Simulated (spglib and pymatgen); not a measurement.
```cif
data_Cl6Cs2Sc2
_chemical_formula_sum 'Cs2 Sc2 Cl6'
_space_group_name_H-M_alt 'P63/mmc'
_space_group_IT_number 194
_space_group_name_Hall '-P 6c 2c'
_cell_length_a 7.52482
_cell_length_b 7.52482
_cell_length_c 5.96928
_cell_angle_alpha 90.000
_cell_angle_beta 90.000
_cell_angle_gamma 120.000
loop_
_atom_site_label
_atom_site_type_symbol
_atom_site_symmetry_multiplicity
_atom_site_Wyckoff_symbol
_atom_site_fract_x
_atom_site_fract_y
_atom_site_fract_z
_atom_site_occupancy
Cs1 Cs 2 d 0.66667 0.33333 0.25000 1
Sc1 Sc 2 a 0.00000 0.00000 0.00000 1
Cl1 Cl 6 h 0.16290 0.32580 0.25000 1
```

Q: What layers does a cut along (001) meet, and what is the surface unit cell?

A: Surface mesh 7.525 Å × 7.525 Å, angle 120.0°, area 49.04 Å². The stacking repeats (up to a lateral shift) every 5.969 Å. Layers (atoms within 0.1 Å grouped), per mesh:

```
layer  height (Å)   atoms  gap to next (Å)
-----  ----------  ------  ---------------
1            0.00      Sc             1.49
2            1.49  Cl3 Cs             1.49
3            2.98      Sc             1.49
4            4.48  Cl3 Cs             1.49
```

The structure is the DFT-relaxed one (GGA, GGA+U or r2SCAN) of Materials Project entry mp-27359. (spglib and pymatgen; tolerance 0.01 Å.)
